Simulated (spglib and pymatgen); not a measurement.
## GaBO₃: one structure

A powder of GaBO$_{3}$ is trigonal.

Simulated powder pattern, Cu Kα, λ = 1.54184 Å (kinematic, ideal powder, no thermal factors, no anomalous dispersion; the 18 strongest lines at most, above 1 %, up to 2θ = 90°):

```json
[
 {"2θ (°)": "25.74", "I/Imax (%)": "88"},
 {"2θ (°)": "33.88", "I/Imax (%)": "100"},
 {"2θ (°)": "39.38", "I/Imax (%)": "29"},
 {"2θ (°)": "43.94", "I/Imax (%)": "19"},
 {"2θ (°)": "47.64", "I/Imax (%)": "28"},
 {"2θ (°)": "52.90", "I/Imax (%)": "18"},
 {"2θ (°)": "55.86", "I/Imax (%)": "45"},
 {"2θ (°)": "56.78", "I/Imax (%)": "21"},
 {"2θ (°)": "63.46", "I/Imax (%)": "20"},
 {"2θ (°)": "67.90", "I/Imax (%)": "19"},
 {"2θ (°)": "70.37", "I/Imax (%)": "5.6"},
 {"2θ (°)": "71.29", "I/Imax (%)": "7.4"},
 {"2θ (°)": "71.40", "I/Imax (%)": "18"},
 {"2θ (°)": "72.76", "I/Imax (%)": "2.5"},
 {"2θ (°)": "81.21", "I/Imax (%)": "4.3"},
 {"2θ (°)": "83.74", "I/Imax (%)": "4.8"},
 {"2θ (°)": "84.62", "I/Imax (%)": "10"},
 {"2θ (°)": "84.73", "I/Imax (%)": "3.6"}
]
```

### Question
Index the lines and give the lattice centring and cell parameters.

### Answer
Centring R, a = b = 4.576 Å, c = 14.214 Å, α = β = 90.00°, γ = 120.00°. Lines: 25.74° (0 1 -1 2), 33.88° (1 0 -1 4), 39.38° (1 1 -2 0), 43.94° (1 1 -2 3), 47.64° (2 0 -2 2), 52.90° (0 2 -2 4), 55.86° (1 1 -2 6), 56.78° (0 1 -1 8), 63.46° (1 2 -3 2), 67.90° (2 1 -3 4), 70.37° (1 0 -1 10), 71.29° (2 0 -2 8), 71.40° (3 0 -3 0), 72.76° (1 1 -2 9), 81.21° (0 0 0 12), 83.74° (0 2 -2 10), 84.62° (1 2 -3 8), 84.73° (2 2 -4 0). The structure behind the pattern has space group R-3c, hexagonal axes (No. 167); the lines alone need not fix it.

Coordinates from mp-1078259 of the Materials Project (computed, not measured). By spglib and pymatgen, symprec 0.01 Å.
